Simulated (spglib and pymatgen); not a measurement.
The cell below is in an arbitrary setting: basis, origin, orientation and order of atoms are not standard.

```
DyGaNi
1.0
   -5.00364     5.60887     1.14255
    0.46606     4.59736     2.59011
   -0.73543     1.81603    -7.78174
Dy Ga Ni
4 4 4
Direct
  0.15861   0.72910   0.03616
  0.65861   0.72910   0.53616
  0.79132   0.23720   0.78211
  0.29132   0.23720   0.28211
  0.86315   0.55949   0.12097
  0.36315   0.55949   0.62097
  0.08677   0.40681   0.69731
  0.58677   0.40681   0.19731
  0.79585   0.02844   0.38649
  0.29585   0.02844   0.88649
  0.65408   0.93786   0.93178
  0.15408   0.93786   0.43178
```

**Question.** Reduce this cell to its standard setting and name the space group.

**Answer.** Monoclinic, point group 2/m, Pearson symbol mS12; the primitive cell holds 6 atoms. Sites, in one of the equivalent choices of origin:

Space group C2/m (No. 12); a = 9.7307 Å, b = 4.1905 Å, c = 6.8435 Å, α = γ = 90.00°, β = 128.95°

```json
[
 {"atom": "Dy", "site": "4i", "symmetry": "m", "x": "0.4434", "y": "0.0000", "z": "0.1893"},
 {"atom": "Ga", "site": "4i", "symmetry": "m", "x": "0.1764", "y": "0.0000", "z": "0.6000"},
 {"atom": "Ni", "site": "4i", "symmetry": "m", "x": "0.1565", "y": "0.0000", "z": "0.2018"}
]
```

The structure is the DFT-relaxed one (GGA, GGA+U or r2SCAN) of Materials Project entry mp-1225754. Analysis: spglib and pymatgen, 0.01 Å.
